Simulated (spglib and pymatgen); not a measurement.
```
CELL_PARAMETERS angstrom
      5.08121     0.00000     0.00000
     -2.54061     4.40046     0.00000
      0.00000     0.00000    12.58122
ATOMIC_POSITIONS crystal
  Li 0.66409 0.59203 0.74539
  Li 0.40797 0.07206 0.07872
  Li 0.92794 0.33591 0.41206
  Li 0.59203 0.66409 0.25461
  Li 0.07206 0.40797 0.92128
  Li 0.33591 0.92794 0.58794
  Sr 0.41933 0.00000 0.83333
  Sr 0.00000 0.41933 0.16667
  Sr 0.58067 0.58067 0.50000
  Si 0.27731 0.00000 0.33333
  Si 0.00000 0.27731 0.66667
  Si 0.72269 0.72269 0.00000
  O  0.55061 0.51481 0.10638
  O  0.48519 0.03580 0.43971
  O  0.96420 0.44939 0.77305
  O  0.51481 0.55061 0.89362
  O  0.03580 0.48519 0.56029
  O  0.44939 0.96420 0.22695
  O  0.06662 0.76097 0.99602
  O  0.23903 0.30565 0.32935
  O  0.69435 0.93338 0.66269
  O  0.76097 0.06662 0.00398
  O  0.30565 0.23903 0.67065
  O  0.93338 0.69435 0.33731
```

### Question
Give the reciprocal lattice vectors (with 2π) and the volume of the Brillouin zone.

### Answer
rows in 1/Å:
```
1.2366  0.7139  0.0000
0.0000  1.4278  0.0000
0.0000  0.0000  0.4994
```

Zone volume 0.8818 Å⁻³.

### Question
How many irreducible k-points remain of a Γ-centred 10×10×4 mesh, with time reversal?

### Answer
50 of 400.

### Question
Which high-symmetry points and path would a band plot use?

### Answer
Several could match; the one computed here: the path of Hinuma et al. (seekpath, lattice type hP2): Γ–M, M–K, K–Γ, Γ–A, A–L, L–H, H–A, L–M, H–K.

```
point      k1      k2      k3
-----  ------  ------  ------
Γ      0.0000  0.0000  0.0000
M      0.5000  0.0000  0.0000
K      0.3333  0.3333  0.0000
A      0.0000  0.0000  0.5000
L      0.5000  0.0000  0.5000
H      0.3333  0.3333  0.5000
```

Coordinates from mp-1191141 of the Materials Project (computed, not measured). (spglib and pymatgen; tolerance 0.01 Å.)
